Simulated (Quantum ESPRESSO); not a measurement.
Input and output of a self-consistent single point for Li₃N (P3m1, 4 atoms in the cell) (Quantum ESPRESSO).

Method of the run: PBE, PseudoDojo standard norm-conserving (PBE) pseudopotentials (plane waves; Quantum ESPRESSO).

The change in words: 1 x 1 x 1 supercell, one Li atom moved by 0.02 angstrom along z. Reference geometry:
```
Li3N
1.0
    1.81587    -3.14519     0.00000
    1.81587     3.14519     0.00000
    0.00000     0.00000     3.85065
Li N
3 1
Direct
  0.33333   0.66667   0.00000
  0.66667   0.33333   0.00000
  0.00000   0.00000   0.50000
  0.00000   0.00000   0.00000
```

Reference input (self-consistent single point, DFT, PBE, plane waves, PseudoDojo standard norm-conserving (PBE) pseudopotentials): ecutwfc = 85 Ry; occupations = smearing; smearing = fermi-dirac; degauss = 0.000734986 Ry; potentials = {Li: Li.upf, N: N.upf}; K_POINTS = automatic 8 8 7 0 0 0; conv_thr = 1e-10 Ry; mixing_beta = 0.3. This run's input differs from it in these lines:

```diff
@@ -31,3 +31,3 @@
 Li    1.81587507    1.04839596    0.00000000
-Li    1.81587507   -1.04839596    0.00000000
+Li    1.81587507   -1.04839596    0.02000028
 Li    0.00000000    0.00000000    1.92532500
```

The program printed (abridged):

```
     Self-consistent Calculation

     iteration #  1     ecut=    85.00 Ry     beta= 0.30

---- Real-time Memory Report at c_bands before calling an iterative solver
            92 MiB given to the printing process from OS
            62 MiB allocation reported by mallinfo(arena+hblkhd)
------------------

     total energy              =     -63.89045598 Ry
     estimated scf accuracy    <       1.16830615 Ry

     iteration #  2     ecut=    85.00 Ry     beta= 0.30

---- Real-time Memory Report at c_bands before calling an iterative solver
           106 MiB given to the printing process from OS
   [... lines left out ...]

---- Real-time Memory Report at c_bands before calling an iterative solver
           113 MiB given to the printing process from OS
            79 MiB allocation reported by mallinfo(arena+hblkhd)
------------------

     total energy              =     -64.08737687 Ry
     estimated scf accuracy    <          3.9E-10 Ry

     iteration # 13     ecut=    85.00 Ry     beta= 0.30

---- Real-time Memory Report at c_bands before calling an iterative solver
           113 MiB given to the printing process from OS
            79 MiB allocation reported by mallinfo(arena+hblkhd)
------------------
     End of self-consistent calculation

     the Fermi energy is     2.5416 ev

!    total energy              =     -64.08737687 Ry
     estimated scf accuracy    <          3.3E-11 Ry
     smearing contrib. (-TS)   =      -0.00000000 Ry
     internal energy E=F+TS    =     -64.08737687 Ry

     convergence has been achieved in  13 iterations

     Forces acting on atoms (cartesian axes, Ry/au):

     atom    1 type  1   force =     0.00000000    0.00000000   -0.00145438
     atom    2 type  1   force =     0.00000000    0.00000000   -0.00135610
     atom    3 type  1   force =     0.00000000    0.00000000    0.00100829
     atom    4 type  2   force =     0.00000000    0.00000000    0.00180220

     Total force =     0.002867     Total SCF correction =     0.000001

          total   stress  (Ry/bohr**3)                   (kbar)     P=        3.29
   0.00001183  -0.00000000   0.00000000            1.74       -0.00        0.00
  -0.00000000   0.00001183   0.00000000           -0.00        1.74        0.00
   0.00000000   0.00000000   0.00004334            0.00        0.00        6.38

   JOB DONE.
```

The run converged in 13 iterations. Against the reference run the free energy stays essentially unchanged (within 1 meV/atom), the pressure stays at 0.33 GPa, the largest force goes from 0.000 to 0.046 eV/Å and the gap on the mesh hardly changes (1.096 to 1.095 eV).

The starting cell has typed, rounded lattice constants, without a prior relaxation at this level. Its lattice was rescaled by up to half a per cent. For this run, on top of that: 1 x 1 x 1 supercell, one Li atom moved by 0.02 angstrom along z.

Cost on one core of a shared machine: roughly 60 s.
